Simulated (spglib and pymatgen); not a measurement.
# LiGdSe$_{2}$ in R-3m

```cif
data_Gd3Li3Se6
_chemical_formula_sum 'Li3 Gd3 Se6'
_space_group_name_H-M_alt 'R-3m :H'
_space_group_IT_number 166
_space_group_name_Hall '-R 3 2"'
_cell_length_a 4.10348
_cell_length_b 4.10348
_cell_length_c 19.38838
_cell_angle_alpha 90.000
_cell_angle_beta 90.000
_cell_angle_gamma 120.000
loop_
_atom_site_label
_atom_site_type_symbol
_atom_site_symmetry_multiplicity
_atom_site_Wyckoff_symbol
_atom_site_fract_x
_atom_site_fract_y
_atom_site_fract_z
_atom_site_occupancy
Li1 Li 3 b 0.00000 0.00000 0.50000 1
Gd1 Gd 3 a 0.00000 0.00000 0.00000 1
Se1 Se 6 c 0.00000 0.00000 0.24835 1
```

Describe the stacking of atomic layers parallel to (001) and the surface mesh of an ideal cut.

Surface mesh 4.103 Å × 4.103 Å, angle 120.0°, area 14.58 Å². The stacking repeats (up to a lateral shift) every 6.463 Å. Layers (atoms within 0.1 Å grouped), per mesh:

```tsv
layer	height (Å)	atoms	formal charge	gap to next (Å)
1	0.00	Gd	+3	1.65
2	1.65	Se	-2	1.58
3	3.23	Li	+1	1.58
4	4.82	Se	-2	1.65
```

With formal charges Li +1, Gd +3, Se -2: every repeat unit of whole layers carries a dipole, Tasker type III (polar); the ideal cut needs charge compensation.

Structure: Materials Project mp-15792, relaxed with DFT. Worked out with spglib and pymatgen to 0.01 Å.
